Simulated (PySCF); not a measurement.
Gas-phase reaction: Ge₂H₆ + 6 Cl → 2 GeH₂Cl₂ + 2 HCl

Energies from PySCF, thermal terms from the rigid-rotor harmonic-oscillator model, ideal gas at 1 bar. † marks an energy on the PBE0/def2-TZVP geometry and frequencies; other levels use their own. Open shells (unrestricted): Cl (multiplicity 2); the rest are closed-shell singlets. Spin-orbit splitting is ignored; it lowers the true energy and changes the entropy of Cl. B3LYP is the form with VWN-RPA correlation. Ge: all electrons, no relativistic terms.

PBE0/def2-TZVP gives ΔH°(298 K) = -1492 kJ.

Question: What do PBE0/def2-QZVP†, B3LYP/def2-TZVP†, r2SCAN/def2-TZVP† give?

Answer: PBE0/def2-QZVP†: -1496 kJ; B3LYP/def2-TZVP†: -1422 kJ; r2SCAN/def2-TZVP†: -1509 kJ. For scale, ΔH°(298 K) is -1492 kJ at this level, -1516 kJ at ωB97M-V/def2-TZVP†, and runs from -1748 to -966 kJ over the 19 levels computed († marks an energy on the PBE0/def2-TZVP geometry).
